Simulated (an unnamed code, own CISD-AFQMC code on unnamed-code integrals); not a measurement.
HBO, SMILES `B=O` (excited triplet) (charge 0, multiplicity 3). This triplet is an excited state, 5.04 eV above the relaxed singlet at the level composite: frozen-core CCSD(T) with HF/cc-pV5Z and the correlation energy extrapolated as X^-3 from cc-pVQZ and cc-pV5Z, plus phaseless AFQMC minus CCSD(T) in cc-pVTZ // B3LYP-D3(BJ)/def2-TZVP (unnamed code).

Z-matrix (Å, degrees):
```
B
O 1 1.3421
H 1 1.2224 2 107.48
```
Charge 0, spin multiplicity 3.

Frozen-core correlation energies in cc-pVTZ at a geometry from B3LYP-D3(BJ)/def2-TZVP, on an HF energy of -100.07735 Ha (<S^2> = 2.01). Wave-function levels are from the unnamed code, the walk from an own CISD-AFQMC code on the unnamed code integrals (time step 0.005/Ha, trial state from CCSD amplitudes, largest double 0.04).

```csv
level,correlation energy (mHa)
MP2,-259.4
CCSD,-283.7
CCSD(T),-293.7
```

Question: What correlation energy does phaseless AFQMC give, and where does it lie among these levels?

Answer: -294.8 ± 0.3 mHa (one standard error). AFQMC minus each level: MP2 -35.4 mHa, CCSD -11.0 mHa, CCSD(T) -1.1 mHa.
